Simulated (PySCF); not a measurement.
Exercise with solution: oscillator strength and radiative lifetime

C3H6O2Si, SMILES C[C@H]1O[SiH2]C1=O.

The structure is a stationary point at PBE0-D3(BJ)/def2-SVP. The structure was generated by enumeration; whether it is a known compound was not checked.

TDA-B3LYP/def2-SVPD (PySCF) puts the first singlet state with f over 0.02 at 5.08 eV (vertical), with the transition dipole (0.492, -0.104, -0.483) in atomic units.

Find the oscillator strength, the wavelength and the radiative lifetime that this transition would have in vacuum if emission retraced absorption.


|μ|² = 0.4862 au, so |μ| = 1.77 D. ΔE = 5.08/27.211 = 0.1867 hartree. f = (2/3) ΔE |μ|² = 0.061 (the program prints 0.061).
λ = 1239.84/5.08 = 244 nm; ν = 40973 cm⁻¹.
Einstein's coefficient A = 0.6670 ν² f s⁻¹ (ν in cm⁻¹) = 6.8e7 s⁻¹, so τ = 1/A = 15 ns. This state is S2; the lower singlet has f = 0.002. The figure is the radiative limit of this one transition; relaxation, internal conversion, crossing to triplets and a medium change what is measured.
